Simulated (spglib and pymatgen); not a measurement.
## LaTiGe3 in P6₃/mmc

Space group P6₃/mmc (No. 194); a = b = 6.2978 Å, c = 5.9398 Å, α = β = 90.00°, γ = 120.00°

```json
[
 {"atom": "La", "site": "2d", "symmetry": "-6m2", "x": "0.6667", "y": "0.3333", "z": "0.2500"},
 {"atom": "Ti", "site": "2a", "symmetry": "-3m.", "x": "0.0000", "y": "0.0000", "z": "0.0000"},
 {"atom": "Ge", "site": "6h", "symmetry": "mm2", "x": "0.1977", "y": "0.3953", "z": "0.2500"}
]
```

### Question
How many optical modes are there at Γ, of which symmetry, and which show in IR and Raman spectra?

### Answer
Point group 6/mmm, 10 atoms in the primitive cell, 30 modes. Γ = A1g + A2g + 2B1g + E1g + 3E2g + 3A2u + B1u + 2B2u + 4E1u + 2E2u. Acoustic: A2u + E1u. IR active: 2A2u + 3E1u. Raman active: A1g + E1g + 3E2g. Silent: A2g + 2B1g + B1u + 2B2u + 2E2u. (Labels as in phonopy's character tables, standard setting.)

Coordinates from mp-20085 of the Materials Project (computed, not measured). Worked out with spglib and pymatgen to 0.01 Å.
